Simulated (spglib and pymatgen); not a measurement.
Film: VPt3, I4/mmm (No. 139), a = b = 3.8695 Å, c = 7.8941 Å, α = β = γ = 90.00°.

Substrate: Ge, Fd-3m, origin choice 1 (No. 227), a = b = c = 5.6749 Å, α = β = γ = 90.00°; face (110).

Find a small coincidence cell for low-index faces of VPt3 on Ge (110), and its misfit.

This is not unique; one that fits is lattice matching after Zur and McGill, cells up to 250 Å², about 3 % in length and 1 % in angle, strain as put on the film; geometry alone, chemistry at the interface ignored.

| film face | film meshes | substrate meshes | area (Å²) | side 1 (Å) | side 2 (Å) | angle (°) | strain 1 (%) | strain 2 (%) |
|---|---|---|---|---|---|---|---|---|
| (001) | none | – | – | – | – | – | – | – |
| (100) | 3 | 4 | 91.1 | 8.03 | 11.35 | 90.0 | +1.7 | -2.2 |
| (110) | none | – | – | – | – | – | – | – |
| (101) | 11 | 8 | 182.2 | 13.31 | 13.90 | 80.0 | -0.1 | -2.4 |

Ge: Structure: Materials Project mp-32, relaxed with DFT.

Coordinates from mp-2705 of the Materials Project (computed, not measured). By spglib and pymatgen, symprec 0.01 Å.
